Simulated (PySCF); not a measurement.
Gas-phase reaction: Zn + C₃H₃ (propargyl) → ZnCH₃ + 2 C

Method: PySCF energies plus ideal-gas RRHO corrections (1 bar). † marks an energy on the PBE0/def2-TZVP geometry and frequencies; other levels use their own. CCSD(T) freezes the core. 6-31G* has spherical d functions here. Open shells (unrestricted): C₃H₃ (propargyl) (multiplicity 2), ZnCH₃ (multiplicity 2), C (multiplicity 3, electronic degeneracy 9); the rest are closed-shell singlets. Spin-orbit splitting is ignored; it lowers the true energy and changes the entropy of C. B3LYP is the form with VWN-RPA correlation. Zn: all electrons, no relativistic terms. ZnCH₃: computed as isolated molecules; such fragments, hydroxides, amides, oligomers or adducts are transient or little studied in the gas. CCSD(T) isn't extrapolated to the basis-set limit; its ΔH°(298 K) is 1114.7 kJ in def2-SVP and 1113.3 kJ in def2-TZVPP. The harmonic model lacks anharmonicity and excited electronic states, which grow with temperature; levels with a mode under 35 cm⁻¹ are left out. Warning, large T1 diagnostic: C₃H₃ (propargyl) (CCSD(T)/def2-SVP†, CCSD(T)/def2-TZVPP†). Warning, spin contamination: C₃H₃ (propargyl) (CCSD(T)/def2-SVP†, CCSD(T)/def2-TZVPP†).

ΔH° and ΔS° at 298 K: B3LYP/6-31G* 1107 kJ, 153 J/K; BLYP/def2-TZVP† 1200 kJ, 156 J/K; CCSD(T)/def2-SVP† 1115 kJ, 156 J/K; CCSD(T)/def2-TZVPP† 1113 kJ, 156 J/K.

### Question
With the heat capacities included, give log10 K (1 bar) at 500, 800, 1400, 1600, 1800 K from B3LYP/6-31G*, BLYP/def2-TZVP†, CCSD(T)/def2-SVP†, CCSD(T)/def2-TZVPP†.

### Answer
| T (K) | B3LYP/6-31G* | BLYP/def2-TZVP† | CCSD(T)/def2-SVP† | CCSD(T)/def2-TZVPP† |
|---|---|---|---|---|
| 500 | -107.6 | -117.2 | -108.3 | -108.1 |
| 800 | -64.2 | -70.1 | -64.5 | -64.4 |
| 1400 | -33.2 | -36.5 | -33.3 | -33.2 |
| 1600 | -28.0 | -30.9 | -28.1 | -28.0 |
| 1800 | -24.0 | -26.5 | -24.0 | -24.0 |
